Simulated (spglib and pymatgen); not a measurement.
CuGePSe in R3m

Space group R3m, hexagonal axes (No. 160); a = b = 3.9076 Å, c = 19.1045 Å, α = β = 90.00°, γ = 120.00°

| atom | site | symmetry | x | y | z |
|---|---|---|---|---|---|
| Cu | 3a | 3m | 0.0000 | 0.0000 | 0.0018 |
| Ge | 3a | 3m | 0.0000 | 0.0000 | 0.5020 |
| P | 3a | 3m | 0.0000 | 0.0000 | 0.1188 |
| Se | 3a | 3m | 0.0000 | 0.0000 | 0.6273 |

Task: Decompose the zone-centre vibrations into irreducible representations and say which are IR or Raman active.

Result: Point group 3m, 4 atoms in the primitive cell, 12 modes. Γ = 4A1 + 4E. Acoustic: A1 + E. IR active: 3A1 + 3E. Raman active: 3A1 + 3E. Silent: none. (Labels as in phonopy's character tables, standard setting.)

Coordinates from mp-1225673 of the Materials Project (computed, not measured). Worked out with spglib and pymatgen to 0.01 Å.
